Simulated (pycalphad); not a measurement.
Source of the numbers: pycalphad with the COST 507 light-alloy database (1999); pressure 1 atm. The database dates from 1999; later assessments differ in places, in temperatures and in the compounds included. Kinetics are ignored, which matters at the lower temperatures.

Molar enthalpy of Mn-14.38Al (at.%) in equilibrium (SER reference):

| T (K) | H (kJ/mol) | phases |
|---|---|---|
| 1650 | 59.02 | liquid |
| 1600 | 56.74 | liquid |
| 1550 | 39.74 | bcc |
| 1500 | 37.53 | bcc |
| 1450 | 35.35 | bcc |
| 1350 | 31.08 | bcc |
| 1250 | 20.71 | β-Mn |
| 1150 | 16.93 | β-Mn |
| 1050 | 13.25 | β-Mn |
| 950 | 9.66 | β-Mn |
| 850 | 6.17 | β-Mn |
| 750 | 2.82 | β-Mn |
| 650 | -0.41 | β-Mn |
| 550 | -3.51 | β-Mn |

Cooling from 1600 K to 1550 K, across the freezing range, releases 17.0 kJ/mol, or 334 J/g. The slope is 46 J/(mol K) in the liquid and 44 J/(mol K) just below the solidus, where it includes any heat of precipitation. Liquidus 1581 K, solidus 1580 K. Changes were sought between steps of 50 K, so a narrower field can be missed.
